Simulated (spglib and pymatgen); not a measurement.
Space group Fd-3m, origin choice 1 (No. 227); a = b = c = 7.8422 Å, α = β = γ = 90.00°

```
atom  site  symmetry       x       y       z
----  ----  --------  ------  ------  ------
Na      8b      -43m  0.5000  0.5000  0.5000
Au     16c      .-3m  0.1250  0.1250  0.1250
```

Problem. Decompose the zone-centre vibrations into irreducible representations and say which are IR or Raman active.

Solution. Point group m-3m, 6 atoms in the primitive cell, 18 modes. Γ = T2g + A2u + Eu + 3T1u + T2u. Acoustic: T1u. IR active: 2T1u. Raman active: T2g. Silent: A2u + Eu + T2u. (Labels as in phonopy's character tables, standard setting.)

The structure is the DFT-relaxed one (GGA, GGA+U or r2SCAN) of Materials Project entry mp-1052. Analysis: spglib and pymatgen, 0.01 Å.
